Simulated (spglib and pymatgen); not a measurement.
LiCl in P6₃mc

Space group P6₃mc (No. 186); a = b = 3.9249 Å, c = 6.3572 Å, α = β = 90.00°, γ = 120.00°

```
atom  site  symmetry       x       y       z
----  ----  --------  ------  ------  ------
Li      2b       3m.  0.3333  0.6667  0.3760
Cl      2b       3m.  0.6667  0.3333  0.4990
```

The cell is strained by +3 % along [010]; perpendicular directions and fractional coordinates are kept.

**Question.** What space group results, and how do the sites split?

**Answer.** Orthorhombic, point group mm2 (order 4, from 12), Pearson symbol oS8. Sites in one of the equivalent settings:

Space group Cmc2₁ (No. 36); a = 4.043 Å, b = 6.798 Å, c = 6.357 Å, α = β = γ = 90.00°

```
atom  site  symmetry       x       y       z
----  ----  --------  ------  ------  ------
Li      4a       m..  0.0000  0.6667  0.3760
Cl      4a       m..  0.0000  0.3333  0.4990
```

Coordinates from mp-1185319 of the Materials Project (computed, not measured). Worked out with spglib and pymatgen to 0.01 Å.
